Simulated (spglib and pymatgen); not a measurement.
## LiH₃CO₃ in Pna2₁

Space group Pna2₁ (No. 33); a = 10.0562 Å, b = 6.6153 Å, c = 4.8588 Å, α = 90.00°, β = 90.00°, γ = 90.00°

```
atom  site  symmetry       x       y       z
----  ----  --------  ------  ------  ------
Li      4a         1  0.0485  0.1191  0.7298
H       4a         1  0.0226  0.5239  0.3425
H       4a         1  0.1303  0.6056  0.1239
H       4a         1  0.2852  0.1614  0.1246
C       4a         1  0.1975  0.1131  0.2469
O       4a         1  0.0904  0.0776  0.1179
O       4a         1  0.2120  0.0993  0.5059
O       4a         1  0.0331  0.6063  0.1735
```

Generate every atomic position in the conventional cell.

32 atoms, in fractional coordinates:

```csv
atom,x,y,z
Li,0.0485,0.1191,0.7298
Li,0.4515,0.6191,0.2298
Li,0.5485,0.3809,0.7298
Li,0.9515,0.8809,0.2298
H,0.0226,0.5239,0.3425
H,0.4774,0.0239,0.8425
H,0.5226,0.9761,0.3425
H,0.9774,0.4761,0.8425
H,0.1303,0.6056,0.1239
H,0.3697,0.1056,0.6239
H,0.6303,0.8944,0.1239
H,0.8697,0.3944,0.6239
H,0.2148,0.6614,0.6246
H,0.2852,0.1614,0.1246
H,0.7148,0.8386,0.6246
H,0.7852,0.3386,0.1246
C,0.1975,0.1131,0.2469
C,0.3025,0.6131,0.7469
C,0.6975,0.3869,0.2469
C,0.8025,0.8869,0.7469
O,0.0904,0.0776,0.1179
O,0.4096,0.5776,0.6179
O,0.5904,0.4224,0.1179
O,0.9096,0.9224,0.6179
O,0.2120,0.0993,0.5059
O,0.2880,0.5993,0.0059
O,0.7120,0.4007,0.5059
O,0.7880,0.9007,0.0059
O,0.0331,0.6063,0.1735
O,0.4669,0.1063,0.6735
O,0.5331,0.8937,0.1735
O,0.9669,0.3937,0.6735
```

Structure: Materials Project mp-556503, relaxed with DFT. Analysis: spglib and pymatgen, 0.01 Å.
